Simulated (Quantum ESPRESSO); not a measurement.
A self-consistent single point of K (Im-3m, 1 atom in the cell) with Quantum ESPRESSO.

Method of the run: PBE, PseudoDojo standard norm-conserving (PBE) pseudopotentials (plane waves; Quantum ESPRESSO 7.5).

```yaml
crystal:
  lattice:
    - [2.65320, 2.65320, 2.65320]
    - [-2.65320, 2.65320, 2.65320]
    - [-2.65320, -2.65320, 2.65320]
  atoms:
    - { symbol: K, position: [0.00000, 0.00000, 0.00000] }
```

Reference input (self-consistent single point, DFT, PBE, plane waves, PseudoDojo standard norm-conserving (PBE) pseudopotentials): ecutwfc = 75 Ry; occupations = smearing; smearing = fd; degauss = 0.0073499 Ry; potentials = {K: K.upf}; K_POINTS = automatic 9 9 9 0 0 0; conv_thr = 1e-08 Ry; mixing_beta = 0.4. This run's input differs from it in these lines:

```diff
@@ -13,5 +13,3 @@
   ecutwfc = 75
-  occupations = 'smearing'
-  smearing = 'fd'
-  degauss = 0.0073499
+  occupations = 'tetrahedra_opt'
 /
@@ -26,3 +24,3 @@
 K_POINTS automatic
-9 9 9  0 0 0
+5 5 5  0 0 0
```

The program printed (abridged):

```
     Self-consistent Calculation

     iteration #  1     ecut=    75.00 Ry     beta= 0.40

     Threshold (ethr) on eigenvalues was too large:
     Diagonalizing with lowered threshold

     total energy              =     -60.10489684 Ry
     estimated scf accuracy    <       0.00121388 Ry

     iteration #  2     ecut=    75.00 Ry     beta= 0.40

     total energy              =     -60.10494190 Ry
     estimated scf accuracy    <       0.00027734 Ry

     iteration #  3     ecut=    75.00 Ry     beta= 0.40

     total energy              =     -60.10497664 Ry
     estimated scf accuracy    <       0.00003101 Ry

     iteration #  4     ecut=    75.00 Ry     beta= 0.40

     total energy              =     -60.10497879 Ry
     estimated scf accuracy    <       0.00000048 Ry

     iteration #  5     ecut=    75.00 Ry     beta= 0.40

     total energy              =     -60.10497891 Ry
     estimated scf accuracy    <       0.00000020 Ry

     iteration #  6     ecut=    75.00 Ry     beta= 0.40
     End of self-consistent calculation

     the Fermi energy is     1.8103 ev

!    total energy              =     -60.10497895 Ry
     estimated scf accuracy    <          9.5E-09 Ry

     convergence has been achieved in   6 iterations

     Forces acting on atoms (cartesian axes, Ry/au):

     atom    1 type  1   force =     0.00000000    0.00000000    0.00000000

     Total force =     0.000000     Total SCF correction =     0.000000

          total   stress  (Ry/bohr**3)                   (kbar)     P=        0.17
   0.00000114   0.00000000  -0.00000000            0.17        0.00       -0.00
   0.00000000   0.00000114   0.00000000            0.00        0.17        0.00
  -0.00000000   0.00000000   0.00000114           -0.00        0.00        0.17

   JOB DONE.
```

The run converged in 6 iterations. Against the reference run the free energy rises by 83.1 meV/atom and the pressure moves little (-0.04 to 0.02 GPa).

The starting cell has typed, rounded lattice constants, without a prior relaxation at this level. Its lattice was rescaled by up to half a per cent.
